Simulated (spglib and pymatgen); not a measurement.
The cell below is in an arbitrary setting: basis, origin, orientation and order of atoms are not standard.

```xyz
3
Lattice="-2.1978 3.8068 0.0000 -2.1978 -3.8068 7.2227 0.0000 0.0000 7.2227" Properties=species:S:1:pos:R:3 pbc="T T T"
Bi    -2.2057     2.5128     2.4824
I     -2.2057    -2.5629    11.7979
Te    -2.2057    -0.0250     8.0116
```

### Question
Determine the space group and list the independent atoms.

### Answer
Trigonal, point group 3m, Pearson symbol hP3; the primitive cell holds 3 atoms. Sites, in one of the equivalent choices of origin:

Space group P3m1 (No. 156); a = b = 4.396 Å, c = 7.223 Å, α = β = 90.00°, γ = 120.00°

```json
[
 {"atom": "Bi", "site": "1a", "symmetry": "3m.", "x": "0.0000", "y": "0.0000", "z": "0.9213"},
 {"atom": "Te", "site": "1c", "symmetry": "3m.", "x": "0.6667", "y": "0.3333", "z": "0.6869"},
 {"atom": "I", "site": "1b", "symmetry": "3m.", "x": "0.3333", "y": "0.6667", "z": "0.2111"}
]
```

Structure: Materials Project mp-22965, relaxed with DFT. Worked out with spglib and pymatgen to 0.01 Å.
